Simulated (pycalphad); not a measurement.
# Phase fractions of Al-0.24Mg-1.86Zn-0.23Cu (at.%)

All values are pycalphad results on the COST 507 light-alloy database (1999) (1 atm), not direct measurements. These are 1990s assessments: newer ones move some temperatures and phases. Not assessed as a whole: an extrapolation from subsystems, which can miss ternary compounds. Amounts are mole fractions of atoms. Kinetics are ignored, which matters at the lower temperatures.

| T (K) | liquid | fcc | ALCU_THETA | LAVES_C14 |
|---|---|---|---|---|
| 940 | 1.000 | - | - | - |
| 900 | 0.007 | 0.993 | - | - |
| 860 | - | 1.000 | - | - |
| 580 | - | 1.000 | - | - |
| 540 | - | 0.997 | 0.003 | - |
| 500 | - | 0.991 | 0.004 | 0.004 |
| 460 | - | 0.988 | 0.006 | 0.006 |
| 420 | - | 0.987 | 0.006 | 0.007 |
| 380 | - | 0.986 | 0.007 | 0.007 |

Database names, with the compositions (at.%) that they take in these runs: ALCU_THETA: Al 67 Cu 33; LAVES_C14: Zn 60-66 Mg 33 Al 0-4 Cu 0-2.
